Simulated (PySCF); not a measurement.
CH₆O₃Si₂, SMILES [SiH2]([SiH](O)O)C=O. Geometry: PBE-D3(BJ)/def2-SVP. This is a generated structure with no PubChem entry under its InChIKey; it may be hypothetical. The values are those of a single conformer.

Problem. Give the equilibrium geometry at PBE-D3(BJ)/def2-SVP (PySCF confirms it by a frequency run) as Cartesian coordinates in Å. (The exact figures need the calculation; the answer reports its results.)

Solution. Several could match; the one computed here: 
```xyz
12

O      1.7664     0.5245    -1.2903
C      2.0449     0.0239    -0.2058
Si     0.7433    -1.0211     0.8184
Si    -1.2774    -0.0472     0.1159
O     -1.0180     0.2096    -1.5148
O     -1.3919     1.3449     1.0542
H      3.0927     0.1667     0.2034
H      1.1408    -1.0212     2.2696
H      0.8996    -2.4208     0.2774
H     -2.5301    -0.8679     0.2202
H     -0.0689     0.4284    -1.6943
H     -2.1784     1.8947     0.8852
```
Charge 0, spin multiplicity 1.
